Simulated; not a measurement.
A set of cells, compared by their band gap.

Cell A: BAs (zinc blende, F-43m), 2 atoms in the cell, k-point mesh 12×12×12 on the run's own vectors.
```xyz
2
Lattice="0.0000 2.4047 2.4047 2.4047 0.0000 2.4047 2.4047 2.4047 0.0000" Properties=species:S:1:pos:R:3 pbc="T T T"
B      1.2023     1.2023     1.2023
As     0.0000     0.0000     0.0000
```

Cell B: BAs (wurtzite, P6₃mc), 4 atoms in the cell; this is a cell whose start was taken from, or built on, an entry of a structure database, and that this text hasn't matched to a measured one, k-point mesh 12×12×6 on the run's own vectors.
```xyz
4
Lattice="3.3841 0.0000 0.0000 -1.6921 2.9307 0.0000 0.0000 0.0000 5.6004" Properties=species:S:1:pos:R:3 pbc="T T T"
B      0.0000     1.9538     2.0983
B      1.6921     0.9769     4.8985
As     0.0000     1.9538     0.0019
As     1.6921     0.9769     2.8021
```

Cell C: BAs (P6₃/mmc), 4 atoms in the cell; this is a structure built by hand that this text hasn't matched to a measured one, k-point mesh 12×12×8 on the run's own vectors.
```yaml
crystal:
  lattice:
    - [3.38427, 0.00000, 0.00000]
    - [-1.69213, 2.93086, 0.00000]
    - [0.00000, 0.00000, 10.04999]
  atoms:
    - { symbol: B, position: [0.33333, 0.66667, 0.25000] }
    - { symbol: As, position: [0.33333, 0.66667, 0.75000] }
    - { symbol: B, position: [0.66667, 0.33333, 0.75000] }
    - { symbol: As, position: [0.66667, 0.33333, 0.25000] }
```

Cell D: BAs (rock salt, Fm-3m), 2 atoms in the cell; this is a structure built by hand that this text hasn't matched to a measured one, k-point mesh 14×14×14 on the run's own vectors.
```yaml
crystal:
  lattice:
    - [0.00000, 2.30685, 2.30685]
    - [2.30685, 0.00000, 2.30685]
    - [2.30685, 2.30685, 0.00000]
  atoms:
    - { symbol: B, position: [0.00000, 0.00000, 0.00000] }
    - { symbol: As, position: [0.50000, 0.50000, 0.50000] }
```

Plane-wave PAW calculations with the program, its default PAW set, cutoff 500 eV. The structures are at rest with PBE; other levels are single points on them. Neutral cells; Fermi-Dirac smearing of at most 0.05 eV in the solids, energies taken to zero width. The lattices are those relaxed with PBE, so at other levels the solids can be strained. The runs are scalar-relativistic, without spin-orbit coupling. A dispersion term ran beside these levels; it doesn't touch the electrons. Gaps are highest filled to lowest empty Kohn-Sham level on the run's k-point mesh, states of defects and surfaces included; edges off the mesh make the true gap smaller, and under 0.08 eV counts as none; a gap is called direct where the least direct separation is within 0.02 eV of it.

Problem. Predict the band gap (eV) of each cell with r2SCAN.

Solution. 
| cell | r2SCAN |
|---|---|
| A | 1.40 (indirect) |
| B | 1.34 (indirect) |
| C | 0.98 (direct) |
| D | none |

With r2SCAN the value is lowest for D and highest for A.
